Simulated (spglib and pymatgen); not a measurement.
NdTe2Se: orthorhombic, a = 4.3048 Å, b = 25.9296 Å, c = 4.3004 Å, α = 90.00°, β = 90.00°, γ = 90.00°.

Question: Give the spacings of the planes (201) and (010) and the angle between them.

Answer: d(201) = 1.925 Å, d(010) = 25.930 Å, angle between normals 90.0°; both lie in the zone [-1 0 2].

Question: Give the spacings of the planes (322) and (3 -2 3) and the angle between them.

Answer: d(322) = 1.189 Å, d(3 -2 3) = 1.011 Å, angle between normals 14.9°; both lie in the zone [10 -3 -12].

Question: Give the spacings of the planes (0 2 -1) and (-1 -2 3) and the angle between them.

Answer: d(0 2 -1) = 4.082 Å, d(-1 -2 3) = 1.353 Å, angle between normals 158.2°; both lie in the zone [412].

The structure is the DFT-relaxed one (GGA, GGA+U or r2SCAN) of Materials Project entry mp-4437. Analysis: spglib and pymatgen, 0.01 Å.
